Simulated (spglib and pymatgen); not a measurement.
Film: Zn3(SnPt)2, P6₃/mmc (No. 194), a = b = 4.3400 Å, c = 15.6104 Å, α = β = 90.00°, γ = 120.00°.

Substrate: GaN, P6₃mc (No. 186), a = b = 3.1889 Å, c = 5.1924 Å, α = β = 90.00°, γ = 120.00°; face (110).

How well do low-index faces of Zn3(SnPt)2 match GaN (110)? Give a small common cell within about 3 % in length and 1 % in angle.

Several could match; the one computed here: lattice matching after Zur and McGill, cells up to 250 Å², about 3 % in length and 1 % in angle, strain as put on the film; geometry alone, chemistry at the interface ignored.

```tsv
film face	film meshes	substrate meshes	area (Å²)	side 1 (Å)	side 2 (Å)	angle (°)	strain 1 (%)	strain 2 (%)
(001)	12	7	200.8	11.76	17.36	79.4	+2.4	+0.0
(100)	none	–	–	–	–	–	–	–
(110)	none	–	–	–	–	–	–	–
(101)	none	–	–	–	–	–	–	–
```

GaN: Structure: Materials Project mp-804, relaxed with DFT.

The structure is the DFT-relaxed one (GGA, GGA+U or r2SCAN) of Materials Project entry mp-1207463. Analysis: spglib and pymatgen, 0.01 Å.
